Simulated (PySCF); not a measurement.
Gas-phase reaction: 2 SiHF + SF4 ⇌ 2 SiHF2 + SF2

Computed with PySCF and rigid-rotor harmonic-oscillator thermochemistry at 1 bar. † marks an energy on the PBE0/def2-TZVP geometry and frequencies; other levels use their own. CCSD(T) freezes the core. 6-31G* has spherical d functions here. Open shells (unrestricted): SiHF2 (multiplicity 2); the rest are closed-shell singlets. B3LYP is the form with VWN-RPA correlation. SiHF, SiHF2: computed as isolated molecules; such fragments, hydroxides, amides, oligomers or adducts are transient or little studied in the gas. CCSD(T) isn't extrapolated to the basis-set limit.

```tsv
level	ΔH°(298 K), kJ
B3LYP/6-31G*	…
B3LYP/def2-TZVP†	…
CCSD(T)/def2-SVP†	-415
CCSD(T)/def2-TZVPP†	-391
HF/def2-TZVP†	-543
ωB97X-V/def2-TZVP†	…
```

**Question.** Fill in the missing entries.

**Answer.** 
- B3LYP/6-31G*, ΔH°(298 K), kJ: -385
- B3LYP/def2-TZVP†, ΔH°(298 K), kJ: -388
- ωB97X-V/def2-TZVP†, ΔH°(298 K), kJ: -383
